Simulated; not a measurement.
# W(110) / 3 layers Ta(110) / W(110): resistance against film thickness

Wanted: interface resistance and thickness dependence for W(110) / 3 layers Ta(110) / W(110).

Program: an electronic-structure code. Level of theory: plane-wave DFT, LDA, PAW files; ballistic transport by layer matching (Landauer), zero bias; PAW set soft_1. Results are calculated unless marked as measured.

### Step 1. The starting structure

The cell holds 12 atoms: 9 W and 3 Ta. Cell: a = 2.741 Å, b = 2.741 Å, c = 27.770 Å, α = 90.0°, β = 90.0°, γ = 109.5°. It derives from W and Ta. Regions: lead, 9 atoms (9 W); films, 3 atoms (3 Ta). The structure is stacked along c, and the current runs across the ab planes.

### Step 2. With 3 layers

The film is laid into the lead at the lead's in-plane lattice, and the cell closes on the lead's own image. The mesh across the current, 28×28, is finer than the density's, because channels open and close sharply across the zone. Energies from -1 to 1 eV in steps of 0.036 eV cover the slope of the Fermi function at 300 K, so the program can form a conductance.

input.yaml reads:

```yaml
crystal:
  lattice:
    - [1.5824, -2.2378515411, 0.0]
    - [1.5824, 2.2378515411, 0.0]
    - [0.0, 0.0, 27.7696331579]
  atoms:
    - { symbol: W, position: [0.0, 0.0, 0.0402931419] }
    - { symbol: W, position: [0.5, 0.5, 0.1208794258] }
    - { symbol: W, position: [0.0, 0.0, 0.2014657097] }
    - { symbol: W, position: [0.5, 0.5, 0.2820519936] }
    - { symbol: Ta, position: [0.0, 0.0, 0.3681323764] }
    - { symbol: Ta, position: [0.5, 0.5, 0.4597068581] }
    - { symbol: Ta, position: [0.0, 0.0, 0.5512813397] }
    - { symbol: W, position: [0.5, 0.5, 0.6373617225] }
    - { symbol: W, position: [0.0, 0.0, 0.7179480064] }
    - { symbol: W, position: [0.5, 0.5, 0.7985342903] }
    - { symbol: W, position: [0.0, 0.0, 0.8791205742] }
    - { symbol: W, position: [0.5, 0.5, 0.9597068581] }
kpoints:
  mp_grid: { grid: [14, 14, 1] }
hamiltonian:
  xc: lda
  pseudopotentials: { kind: paw, paw: { folder: soft_1 }, xc_functional: pbe }
scf:
  occupations: { method: fermi_dirac, width: 0.1 }
output:
  transmission: { leads: [[0, 1]], kmesh: [28, 28], e_range: [-1.0, 1.0], de: 0.036 }
  write_potential: true
  write_density: true
  volumetric_format: npy
  elf: true
```

Command:

```
$ dft run input.yaml --threads 4 --pin off --max-ram 8192MiB --backend cpu --events-out ev --progress --plain --runs-dir out
```

Numbers of over 12 decimals in the logs are rounded to 6 here.

Log:

```text
Engine: dft, aarch64-unknown-linux-gnu
Pseudopotentials: kind: paw
Pseudopotential: W, paw, valence charge 14, recommended cutoff 420 eV (normal), soft_1/W.paw
Pseudopotential: Ta, paw, valence charge 13, recommended cutoff 420 eV (normal), soft_1/Ta.paw
Functional definition: SPW92
  exchange = slater_x
  correlation = pw_c
Crystal: 12 atoms, lattice volume = 196.674 Å³
Basis set: ecut = 420 eV, 3907 PW (Γ)
Bands: 99, of which v1, the nominal top of the filled ones, is band 83 counted from 1 (82 counted from 0)
Symmetry: 8 space group operations
Space group: Cmmm (ITA 65), of the structure as read, at distance tolerance 5.8e-5 Å
k-points: 57 of 196
Non-local potential: W, projectors of the file, l = 0: 3, l = 1: 2, l = 2: 2, l = 3: 1
Non-local potential: Ta, projectors of the file, l = 0: 3, l = 1: 2, l = 2: 2, l = 3: 1
PAW form: soft (Blöchl's): semilocal exchange-correlation on the pseudo side does not see the compensation charge
PAW frozen core: W, regenerated for the run's functional, and the local potential with it (the file was generated under x = pbe(κ = 0.804, μ = 0.219515), c = pbe(β = 0.066725))
PAW frozen core: Ta, regenerated for the run's functional, and the local potential with it (the file was generated under x = pbe(κ = 0.804, μ = 0.219515), c = pbe(β = 0.066725))
PAW one-centre angular grid: W, 590 points (default); XC on 64 Gauss nodes
PAW one-centre angular grid: Ta, 590 points (default); XC on 64 Gauss nodes
Initial density: superposition of atomic densities (chi_scale 0.1, normalization cell, long waves of neutral atoms (reshape's long-wave potential 35.84 eV rms, cloud 3.32 Å wide))
Initial wavefunctions: pseudopotential atomic-orbital guess
Functional: x = slater, c = lda
SCF iter   1: F=—  HF=-120259.863778 eV  |F-HF|=—  |Δ(HF+E_count)|=         —  Δρ=1.76e-1  dr2=2.51e3  ethr=3.10e-3  ⟨swp⟩=5.3  Hψ=21360  notcnv=0  defer=1
preconditioner: auto → Kerker (q_TF=auto, 2.650 Å⁻¹)  [metal: Δε(μ)=0.006 eV  Ē_g=5.180 eV  σ=0.100 eV  W_gap=0.02  n_scr=58 (ndim 8)  ℏωp=22.0 eV  f_vac=0.000  D(μ)=11.50/eV (n_scr^D=134)]
SCF iter   2: F=—  HF=-120241.039196 eV  |F-HF|=—  |Δ(HF+E_count)|=    1.88e1  Δρ=1.01e-1  dr2=9.07e2  ethr=3.10e-3  ⟨swp⟩=3.0  Hψ=9267  notcnv=0  defer=48
SCF iter   3: F=—  HF=-120229.025869 eV  |F-HF|=—  |Δ(HF+E_count)|=    1.20e1  Δρ=3.76e-2  dr2=1.79e2  ethr=3.10e-3  ⟨swp⟩=3.9  Hψ=10223  notcnv=0  defer=49
SCF iter   4: F=—  HF=-120227.172595 eV  |F-HF|=—  |Δ(HF+E_count)|=    1.85e0  Δρ=2.51e-2  dr2=6.73e1  ethr=3.10e-3  ⟨swp⟩=3.6  Hψ=7490  notcnv=0  defer=48
SCF iter   5: F=—  HF=-120226.293765 eV  |F-HF|=—  |Δ(HF+E_count)|=   8.79e-1  Δρ=6.31e-3  dr2=4.01e0  ethr=3.10e-3  ⟨swp⟩=4.7  Hψ=11723  notcnv=0  defer=41
SCF iter   6: F=—  HF=-120226.260263 eV  |F-HF|=—  |Δ(HF+E_count)|=   3.35e-2  Δρ=3.17e-3  dr2=1.12e0  ethr=2.43e-3  ⟨swp⟩=1.7  Hψ=6456  notcnv=0  defer=29
SCF iter   7: F=—  HF=-120226.249573 eV  |F-HF|=—  |Δ(HF+E_count)|=   1.07e-2  Δρ=1.20e-3  dr2=1.05e-1  ethr=6.77e-4  ⟨swp⟩=1.1  Hψ=5752  notcnv=0  defer=28
SCF iter   8: F=—  HF=-120226.248069 eV  |F-HF|=—  |Δ(HF+E_count)|=   1.50e-3  Δρ=2.87e-4  dr2=6.04e-4  ethr=6.38e-5  ⟨swp⟩=1.0  Hψ=5614  notcnv=0  defer=28
SCF iter   9: F=—  HF=-120226.248025 eV  |F-HF|=—  |Δ(HF+E_count)|=   4.41e-5  Δρ=1.23e-4  dr2=8.65e-4  ethr=3.66e-7  ⟨swp⟩=1.9  Hψ=6072  notcnv=0  defer=28
SCF iter  10: F=—  HF=-120226.248006 eV  |F-HF|=—  |Δ(HF+E_count)|=   1.85e-5  Δρ=3.72e-5  dr2=1.27e-4  ethr=3.66e-7  ⟨swp⟩=1.0  Hψ=5614  notcnv=0  defer=28
SCF iter  11: F=—  HF=-120226.248011 eV  |F-HF|=—  |Δ(HF+E_count)|=   4.47e-6  Δρ=1.88e-5  dr2=6.61e-5  ethr=7.69e-8  ⟨swp⟩=1.0  Hψ=5614  notcnv=0  defer=28
SCF iter  12: F=—  HF=-120226.248321 eV  |F-HF|=—  |Δ(HF+E_count)|=   3.11e-4  Δρ=1.66e-6  dr2=8.12e-8  ethr=6.06e-11  ⟨swp⟩=9.0  Hψ=20696  notcnv=0
SCF iter  13: F=-120226.248321 eV  HF=-120226.248321 eV  |F-HF|=1.47e-9  |Δ(HF+E_count)|=   2.49e-9  Δρ=3.29e-7  dr2=1.51e-9  ethr=4.92e-11  ⟨swp⟩=1.0  Hψ=11686  notcnv=0
SCF 1 converged in 13 iterations: F = -120226.248321 eV  dr2 = 1.51e-9
  greatest PAW one-centre occupation: 0.999 electrons in one spin orbital (limit 2), on the W atom at site 10 (counted from 0), in its partial waves of l = 0
transmission: 888 of 8862 steps passed
transmission: 1773 of 8862 steps passed
[...]
transmission: 8862 of 8862 steps passed
SCF converged after 13 iterations
Free energy (F): -120226.248321 eV
Harris-Foulkes:  -120226.248321 eV  (|F-HF|=1.47e-9)
Internal energy: -120226.021634 eV  (E = F + TS)
E sigma→0 (E₀):  -120226.134978 eV
Entropy (-TS):   -0.226687 eV (-18.891 meV/atom)
Fermi energy:    20.952873 eV
--- Per-component energies (eV) ---
  E_band       = -1152.122748
  E_kinetic    = 4981.695489
  E_local      = -8936.479271  (includes V_loc(G=0)·N_el)
  E_nonlocal   = -194.783504
  E_hartree    = 3807.428228
  E_xc         = -3349.180185
  E_vxc        = -2786.696395  (∫ρ·V_xc dr)
  E_paw        = -99093.938376  (= ΣΔE_a)
  E_vpaw       = -1830.716266  (= ΣTr[D̂ρ^β])
  E_aug_tail   = 0.001618  (compensation charges beyond the density's cutoff)
  E_ewald      = -17444.091868
  E_core_change = 3.326236  (= ΣΔE_core)
  E_smearing   = -0.226687  (= −TS)
  E_closure    = 0.000000  (closes the sum)
  Σ components = -120226.248321   (vs F -120226.248321, Δ=0.00e0)
--- Band table (eV; the first three rows and the last of 57) ---
  k-point 0: bands = [... 79 lower, 20.2014, 20.2931, 20.4894, 20.7401, 20.7761, 20.8185, 21.0578, 21.5170, ... 12 higher]
  k-point 1: bands = [... 79 lower, 20.2557, 20.3467, 20.5464, 20.5728, 20.7212, 20.8283, 20.9566, 21.3124, ... 12 higher]
  k-point 2: bands = [... 79 lower, 20.0945, 20.1537, 20.4298, 20.5186, 20.6446, 20.6827, 21.2933, 21.3135, ... 12 higher]
  k-point 56: bands = [... 79 lower, 21.1919, 21.6911, 21.7560, 22.3706, 22.5233, 22.6307, 22.7911, 22.8781, ... 12 higher]
--- Transmission ---
  basis      : 63 plane waves across, 42 finite elements along
  points     : 211, standing for a mesh of 28 x 28
  filling    : by the input's occupations and mesh, since the crystals that have channels conduct as metals do. If one of these is a semiconductor, that mesh has misplaced its level
  energies   : 56 from -1.000000 to 0.980000 eV about the Fermi level, 0.036000 eV apart; the leads are filled to 0.000000 eV, and channels, transmission and decay are at 0.008000 eV
  crystal 0  : W1, at the sites [0, 1], period 2.2379 Å, over 20.14 Å; its Hamiltonian steps by up to 4.5 meV
    offset         : up to 0.0000 Å between an atom of the period and one for which it stands
    filled         : 4.5 meV under the level at which it is neutral
    channels       : 8.750000e-1 a spin
    conductance    : 9.3634e14 S/m² at 300 K; may be off by some 0.0 % by where its bands' edges are placed, 8.7 % from the k-mesh, 0.5 % from the distance to neutral
    slowest decay  : 0.0415 /Å at (0.5000, 0.2500)
  junction   : crystal 0 to crystal 0, -0.70 to 24.83 Å
    transmission   : 4.081638e-1 a spin
    conductance    : 4.4593e14 S/m² at 300 K (5.0352e14 on every other point, 4.4630e14 on every other energy)
    error estimate : 0.1 % from the energy spacing and 0.0 % from band edges of the leads and from resonances (wavevectors taken as independent; lower de), 11.8 % from the k-mesh, 2.0 % from the steps of its leads' Hamiltonians or their offsets (lay more layers), 0.3 % from the distance to neutral
    resistance     : 1.1745e-3 Ω µm² beyond half of each lead's own
```

Run time: 4.3 min. Hardware: 4 threads of Arm Neoverse V1, shared host; peak memory 1.2 GiB; 15 min of CPU time.

In the SCF lines HF is the Harris–Foulkes energy and dr2 the Hartree energy of the density residual, in eV; the loop may stop once dr2 is under the threshold and the program's other checks hold. Hψ counts applications of the Hamiltonian.

Numbers from this step:

```yaml
free_energy: -120226.2483 eV
energy_at_zero_smearing: -120226.1350 eV
fermi_energy: 20.95 eV
cell_area: 7.082 Å²
step_of_the_lead_s_potential: 4.5 meV
ballistic_conductance_of_the_lead: 9.36e14 S/m²
estimated_errors_of_the_lead_s_conductance: 0, 8.7, 0.5 % (band edges, k-mesh, distance from neutral)
lead_conductance_per_cell: 0.8559 G₀
conductance_of_the_junction: 4.46e14 S/m²
junction_conductance_per_cell: 0.4076 G₀
estimated_errors_of_the_junction_s_conductance: 0.1, 0, 11.8, 2, 0.3 % (energy step, band edges, k-mesh, leads' steps, distance from neutral)
area_resistance_that_the_stack_adds_contact_term_taken_off_spin_by_spin: 1.174 fΩ m²
```

Per spin. Table of transmission, zone mean by energy, zero at the Fermi level:

| energy (eV) | transmission, zone mean |
| --- | --- |
| -1.000 | 0.389 |
| -0.964 | 0.395 |
| -0.928 | 0.387 |
| -0.856 | 0.385 |
| -0.784 | 0.401 |
| -0.712 | 0.399 |
| -0.676 | 0.406 |
| -0.604 | 0.409 |
| -0.532 | 0.433 |
| -0.460 | 0.450 |
| -0.424 | 0.453 |
| -0.388 | 0.436 |
| -0.316 | 0.415 |
| -0.244 | 0.414 |
| -0.208 | 0.416 |
| -0.172 | 0.396 |
| -0.100 | 0.389 |
| -0.028 | 0.394 |
| 0.008 | 0.408 |
| 0.080 | 0.437 |
| 0.116 | 0.439 |
| 0.152 | 0.434 |
| 0.224 | 0.421 |
| 0.296 | 0.384 |
| 0.368 | 0.391 |
| 0.440 | 0.390 |
| 0.512 | 0.401 |
| 0.548 | 0.413 |
| 0.584 | 0.404 |
| 0.656 | 0.384 |
| 0.692 | 0.394 |
| 0.764 | 0.397 |
| 0.836 | 0.400 |
| 0.908 | 0.407 |
| 0.980 | 0.420 |

Per spin. The open channels, zone mean, lead by energy, zero at the Fermi level:

energy (eV), open channels, zone mean, lead and a bar from the least value:
```
   -1.000       0.89 #####
   -0.964       0.88 ####
   -0.892       0.89 ####
   -0.856       0.89 ####
   -0.784       0.90 #####
   -0.748       0.86 ####
   -0.676       0.84 ###
   -0.640       0.79 #
   -0.568       0.77 #
   -0.532       0.80 ##
   -0.460       0.81 ##
   -0.424       0.81 ##
   -0.352       0.78 #
   -0.316       0.76 
   -0.244       0.77 
   -0.208       0.77 
   -0.136       0.80 #
   -0.100       0.80 #
   -0.028       0.83 ###
    0.008       0.88 ####
    0.080       0.93 ######
    0.116       1.01 #########
    0.188       1.12 #############
    0.224       1.12 #############
    0.296       1.10 ############
    0.332       1.15 ##############
    0.404       1.18 ###############
    0.440       1.23 ################
    0.512       1.35 #####################
    0.548       1.38 ######################
    0.620       1.34 #####################
    0.656       1.35 #####################
    0.728       1.38 ######################
    0.764       1.42 #######################
    0.836       1.46 #########################
    0.872       1.54 ###########################
    0.944       1.55 ############################
    0.980       1.61 ##############################
```

Transmission over k1 and k2. At 0.0080 eV from the Fermi level.

Ten even steps from '0' (0.00) to '9' (1.97), each cell a mean:
```
9984344000000577700020525589
7653244000000034400000545557
4423223000000000000000555555
2443211100000000000000455542
3333210122000000000210033333
1000001345320000001421000001
1000001455320000001443100000
0000000143100012333111000000
2000000020000244443000000022
7400000000003444442000000077
8750000000134333441000000067
7870000000244434400000000005
4440000000343543000010000000
0000000011343320001241000000
0000001343110000013444100000
2200001124100000033543100000
2222220012000000000331011222
2345553000000000000001112354
4455555000000000000000322313
6655545000002220000000442345
9985535010007774000000442479
9994414030007887500030424499
```
Columns: k1 (b1) from -0.5 to 0.464; rows upwards: k2 (b2) from -0.5 to 0.464.

Open channels over k1 and k2. At 0.0080 eV from the Fermi level.

Ten even steps from '0' (0.00) to '9' (3.71), each cell a mean:
```
5952225040000455500040222255
4442225000000033300000222244
2222223000000000000000222222
2222277440000000022222222222
1333177555100000022222221111
2200055565520000022222220002
1100015569771111144222220001
0000000458872222224522220000
1000000036622333322411110011
5300000002224555522200000055
5540000002225555522200000055
5550000002225555422200000004
3330011113224444224420000000
0000022225422222268853000000
0000022223542222277955400000
3300022222220000035575550003
1111122222220000002555661222
2222222222220000000155882333
2222222000000000000000332222
3332222000001110000000522233
5552222030005553000030522258
9552222050005555400050322256
```
Columns: k1 (b1) from -0.5 to 0.464; rows upwards: k2 (b2) from -0.5 to 0.464.

ELF in the ca plane at fractional y = 0.000, with atoms of W and Ta within 0.2 Å of it. It is the smooth field of the valence electrons, not physical close to the nuclei.

Ten even steps from '0' (0.13) to '9' (0.72), each cell a mean:
```
47624434533856833544541694792354345416947823
97324433431588514433452279941453334422899414
43245433452243235433454124313543334531353135
33455444455333455444455433335543334554332356
32355433454232245433455223224543334542232245
75225433441376324433452158721443334521587214
78524433532888723433441498971354335414989713
06724544534913843544541780592354345427805923
```
Columns run along c (16.0 Å, from fractional 0.04 to 0.61 of the cell), rows up along a (2.7 Å). Atoms in or near the plane, at fractional coordinates: W at (0.04, 0.00), W at (0.20, 0.00), Ta at (0.37, 0.00), Ta at (0.55, 0.00).

Valence density in the ca plane at fractional y = 0.000, with atoms of W and Ta within 0.2 Å of it. It is the smooth field of the valence electrons, not physical close to the nuclei.

Values in e/Å³, 5 rows by 16 columns, each cell a mean:
```
4.1 0.4 0.3 0.5 4.3 1.7 0.3 0.3 1.4 3.8 0.5 0.3 0.2 1.1 4.0 0.7
1.0 0.3 0.4 0.3 1.0 0.5 0.3 0.3 0.4 1.0 0.3 0.3 0.3 0.3 1.0 0.3
0.4 0.3 0.4 0.3 0.4 0.3 0.3 0.3 0.3 0.4 0.2 0.3 0.3 0.3 0.4 0.3
1.9 0.3 0.3 0.4 2.0 0.8 0.3 0.3 0.7 1.9 0.3 0.3 0.3 0.5 2.0 0.4
4.7 0.5 0.3 0.6 5.0 2.2 0.3 0.3 1.8 4.1 0.6 0.2 0.2 1.4 4.3 0.9
```
Columns run along c (16.0 Å, from fractional 0.04 to 0.61 of the cell), rows up along a (2.7 Å). Atoms in or near the plane, at fractional coordinates: W at (0.04, 0.00), W at (0.20, 0.00), Ta at (0.37, 0.00), Ta at (0.55, 0.00).

Electrostatic potential energy in the ca plane at fractional y = 0.000, with atoms of W and Ta within 0.2 Å of it. With pseudopotentials it is smooth inside the atoms' cores, unlike the true potential.

Ten even steps from '0' (-36 eV) to '9' (23 eV), each cell a mean:
```
11379999996211269999998510037999999985100379
23689999997422489999999742368999999997423689
67899999999766899999999876789999999999767899
89999999999988999999999998999999999999989999
78999999999888899999999988899999999999888999
34799999998544689999999854479999999998545799
12489999996211379999998520148999999986101489
21379999985121269999998400027999999984000279
```
Columns run along c (16.0 Å, from fractional 0.04 to 0.61 of the cell; values clipped at the 3rd and 97th percentile), rows up along a (2.7 Å). Atoms in or near the plane, at fractional coordinates: W at (0.04, 0.00), W at (0.20, 0.00), Ta at (0.37, 0.00), Ta at (0.55, 0.00).

The lead's potential steps by 4.5 meV from period to period, small in itself. The program estimates the junction's conductance to 12 % from the k-mesh, 0.3 % from the leads' distance from neutral and 2 % from their steps.

By hand: 1/G − 1/G_lead = 1/0.4459 − 1/0.9363 = 1.17 fΩ m² with G in 10¹⁵ S/m².

### Step 3. With 5 layers, film layers 5

The stack now holds 5 film layers; the k-mesh follows the cell, and the energies span -0.27 to 0.27 eV.

System of this step: W(110) / 5 layers Ta(110) / W(110). The cell holds 14 atoms: 9 W and 5 Ta. Cell: a = 2.741 Å, b = 2.741 Å, c = 32.856 Å, α = 90.0°, β = 90.0°, γ = 109.5°. It derives from W and Ta. Regions: lead, 9 atoms (9 W); films, 5 atoms (5 Ta). The structure is stacked along c, and the current runs across the ab planes.

input.yaml reads:

```yaml
crystal:
  lattice:
    - [1.5824, -2.2378515411, 0.0]
    - [1.5824, 2.2378515411, 0.0]
    - [0.0, 0.0, 32.8556126832]
  atoms:
    - { symbol: W, position: [0.0, 0.0, 0.0340558486] }
    - { symbol: W, position: [0.5, 0.5, 0.1021675457] }
    - { symbol: W, position: [0.0, 0.0, 0.1702792429] }
    - { symbol: W, position: [0.5, 0.5, 0.2383909401] }
    - { symbol: Ta, position: [0.0, 0.0, 0.3111462612] }
    - { symbol: Ta, position: [0.5, 0.5, 0.3885452063] }
    - { symbol: Ta, position: [0.0, 0.0, 0.4659441514] }
    - { symbol: Ta, position: [0.5, 0.5, 0.5433430965] }
    - { symbol: Ta, position: [0.0, 0.0, 0.6207420416] }
    - { symbol: W, position: [0.5, 0.5, 0.6934973628] }
    - { symbol: W, position: [0.0, 0.0, 0.7616090599] }
    - { symbol: W, position: [0.5, 0.5, 0.8297207571] }
    - { symbol: W, position: [0.0, 0.0, 0.8978324543] }
    - { symbol: W, position: [0.5, 0.5, 0.9659441514] }
kpoints:
  mp_grid: { grid: [14, 14, 1] }
hamiltonian:
  xc: lda
  pseudopotentials: { kind: paw, paw: { folder: soft_1 }, xc_functional: pbe }
scf:
  occupations: { method: fermi_dirac, width: 0.1 }
output:
  transmission:
    leads: [[0, 1]]
    kmesh: [28, 28]
    e_range: [-0.27, 0.27]
    de: 0.036
  write_potential: true
  write_density: true
  volumetric_format: npy
```

Log:

```text
[...]
Crystal: 14 atoms, lattice volume = 232.695 Å³
Basis set: ecut = 420 eV, 4615 PW (Γ)
Bands: 115, of which v1, the nominal top of the filled ones, is band 96 counted from 1 (95 counted from 0)
Symmetry: 8 space group operations
[...]
k-points: 57 of 196
[...]
--- Transmission ---
  basis      : 63 plane waves across, 50 finite elements along
  points     : 211, standing for a mesh of 28 x 28
[...]
filled         : 2.7 meV over the level at which it is neutral
    channels       : 8.698980e-1 a spin
[...]
slowest decay  : 0.0342 /Å at (0.5000, 0.2500)
  junction   : crystal 0 to crystal 0, -0.70 to 29.92 Å
    transmission   : 4.103574e-1 a spin
[...]
resistance     : 1.1995e-3 Ω µm² beyond half of each lead's own
[key lines of the parts left out:]
SCF converged after 11 iterations
Free energy (F): -139592.819808 eV
Fermi energy:    20.527044 eV
```

Run time: 2.4 min. Hardware: 4 threads; peak memory 1.5 GiB; 8.8 min of CPU time.

Numbers from this step:

```
free energy                                                                : -139592.8198 eV
energy at zero smearing                                                    : -139592.6579 eV
Fermi energy                                                               : 20.53 eV
step of the lead's potential                                               : 6.1 meV
ballistic conductance of the lead                                          : 9.43e14 S/m²
estimated errors of the lead's conductance                                 : 0, 8.7, 0.3 % (band edges, k-mesh, distance from neutral)
lead conductance per cell                                                  : 0.8619 G₀
conductance of the junction                                                : 4.42e14 S/m²
junction conductance per cell                                              : 0.4045 G₀
estimated errors of the junction's conductance                             : 0.1, 0, 12.1, 3.9, 0.2 % (energy step, band edges, k-mesh, leads' steps, distance from neutral)
area resistance that the stack adds (contact term taken off, spin by spin) : 1.200 fΩ m²
```

Per spin. Transmission, zone mean against energy, zero at the Fermi level:

| energy (eV) | transmission, zone mean |
| --- | --- |
| -0.270 | 0.368 |
| -0.234 | 0.374 |
| -0.198 | 0.372 |
| -0.162 | 0.366 |
| -0.126 | 0.373 |
| -0.090 | 0.380 |
| -0.054 | 0.385 |
| -0.018 | 0.404 |
| 0.018 | 0.410 |
| 0.054 | 0.413 |
| 0.090 | 0.410 |
| 0.126 | 0.414 |
| 0.162 | 0.418 |
| 0.198 | 0.400 |
| 0.234 | 0.384 |
| 0.270 | 0.369 |

The conductance of the junction is 4.4e14 S/m², 0.77 % under the 4.5e14 S/m² of the last finished run, within the error estimates, leads' steps apart, of 12 and 12 %.

[end of part 1 of 2]

[Logs are printed without paths, hosts, clocks, repeated set-up lines and the standing remarks that a program may print on its own settings, such as how far it seeks lower states.]

[Hosts, paths, dates, database ids (printed as entryN), source tags and the programs' standing remarks are cut or masked in the printed files.]
